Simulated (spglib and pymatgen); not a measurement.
```cif
data_Ni6Pt2
_chemical_formula_sum 'Ni6 Pt2'
_space_group_name_H-M_alt 'I4/mmm'
_space_group_IT_number 139
_space_group_name_Hall '-I 4 2'
_cell_length_a 3.62974
_cell_length_b 3.62974
_cell_length_c 7.20677
_cell_angle_alpha 90.000
_cell_angle_beta 90.000
_cell_angle_gamma 90.000
loop_
_atom_site_label
_atom_site_type_symbol
_atom_site_symmetry_multiplicity
_atom_site_Wyckoff_symbol
_atom_site_fract_x
_atom_site_fract_y
_atom_site_fract_z
_atom_site_occupancy
Ni1 Ni 4 d 0.00000 0.50000 0.25000 1
Ni2 Ni 2 b 0.00000 0.00000 0.50000 1
Pt1 Pt 2 a 0.00000 0.00000 0.00000 1
```

### Question
Describe the stacking of atomic layers parallel to (101) and the surface mesh of an ideal cut.

### Answer
Surface mesh 3.630 Å × 4.424 Å, angle 114.2°, area 14.64 Å². The stacking repeats (up to a lateral shift) every 3.242 Å. Layers (atoms within 0.1 Å grouped), per mesh:

```tsv
layer	height (Å)	atoms	gap to next (Å)
1	0.00	Ni	0.81
2	0.81	Ni	0.81
3	1.62	Ni	0.81
4	2.43	Pt	0.81
```

Coordinates from mp-1100766 of the Materials Project (computed, not measured). Worked out with spglib and pymatgen to 0.01 Å.
